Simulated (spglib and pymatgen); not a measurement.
Space group P-62m (No. 189); a = b = 7.538 Å, c = 3.711 Å, α = β = 90.00°, γ = 120.00°

| atom | site | symmetry | x | y | z |
|---|---|---|---|---|---|
| Tm | 3f | m2m | 0.0000 | 0.4030 | 0.0000 |
| Sn | 3g | m2m | 0.2660 | 0.2660 | 0.5000 |
| Rh | 2d | -6.. | 0.3333 | 0.6667 | 0.5000 |
| Rh | 1a | -62m | 0.0000 | 0.0000 | 0.0000 |

Question: List the strongest reflections for Cu Kα radiation (λ = 1.54184 Å).

Answer: Simulated powder pattern, Cu Kα, λ = 1.54184 Å (kinematic, ideal powder, no thermal factors, no anomalous dispersion; the 30 strongest lines at most, above 1 %, up to 2θ = 90°):

```json
[
 {"2θ (°)": "23.61", "I/Imax (%)": "2.9", "hkl": "(1 1 -2 0)"},
 {"2θ (°)": "27.32", "I/Imax (%)": "6.3", "hkl": "(2 0 -2 0)"},
 {"2θ (°)": "33.90", "I/Imax (%)": "100", "hkl": "(1 1 -2 1)"},
 {"2θ (°)": "36.41", "I/Imax (%)": "41", "hkl": "(2 1 -3 0)"},
 {"2θ (°)": "36.67", "I/Imax (%)": "74", "hkl": "(2 0 -2 1)"},
 {"2θ (°)": "41.50", "I/Imax (%)": "40", "hkl": "(3 0 -3 0)"},
 {"2θ (°)": "44.07", "I/Imax (%)": "16", "hkl": "(2 1 -3 1)"},
 {"2θ (°)": "49.10", "I/Imax (%)": "20", "hkl": "(0002)"},
 {"2θ (°)": "50.40", "I/Imax (%)": "15", "hkl": "(3 1 -4 0)"},
 {"2θ (°)": "54.62", "I/Imax (%)": "5.8", "hkl": "(2 2 -4 1)"},
 {"2θ (°)": "56.56", "I/Imax (%)": "15", "hkl": "(3 1 -4 1)"},
 {"2θ (°)": "61.96", "I/Imax (%)": "3.0", "hkl": "(3 2 -5 0)"},
 {"2θ (°)": "62.65", "I/Imax (%)": "17", "hkl": "(2 1 -3 2)"},
 {"2θ (°)": "65.53", "I/Imax (%)": "2.4", "hkl": "(4 1 -5 0)"},
 {"2θ (°)": "66.19", "I/Imax (%)": "20", "hkl": "(3 0 -3 2)"},
 {"2θ (°)": "67.43", "I/Imax (%)": "29", "hkl": "(3 2 -5 1)"},
 {"2θ (°)": "70.86", "I/Imax (%)": "3.4", "hkl": "(4 1 -5 1)"},
 {"2θ (°)": "72.38", "I/Imax (%)": "3.6", "hkl": "(5 0 -5 0)"},
 {"2θ (°)": "73.01", "I/Imax (%)": "9.7", "hkl": "(3 1 -4 2)"},
 {"2θ (°)": "75.70", "I/Imax (%)": "2.5", "hkl": "(3 3 -6 0)"},
 {"2θ (°)": "77.35", "I/Imax (%)": "6.8", "hkl": "(4 2 -6 0)"},
 {"2θ (°)": "77.50", "I/Imax (%)": "11", "hkl": "(5 0 -5 1)"},
 {"2θ (°)": "81.98", "I/Imax (%)": "8.0", "hkl": "(1 1 -2 3)"},
 {"2θ (°)": "82.22", "I/Imax (%)": "2.7", "hkl": "(5 1 -6 0)"},
 {"2θ (°)": "82.37", "I/Imax (%)": "3.1", "hkl": "(4 2 -6 1)"},
 {"2θ (°)": "82.83", "I/Imax (%)": "2.6", "hkl": "(3 2 -5 2)"},
 {"2θ (°)": "83.59", "I/Imax (%)": "6.8", "hkl": "(2 0 -2 3)"},
 {"2θ (°)": "86.04", "I/Imax (%)": "2.3", "hkl": "(4 1 -5 2)"},
 {"2θ (°)": "87.19", "I/Imax (%)": "5.3", "hkl": "(5 1 -6 1)"},
 {"2θ (°)": "88.40", "I/Imax (%)": "2.2", "hkl": "(2 1 -3 3)"}
]
```

The structure is the DFT-relaxed one (GGA, GGA+U or r2SCAN) of Materials Project entry mp-11974. Worked out with spglib and pymatgen to 0.01 Å.
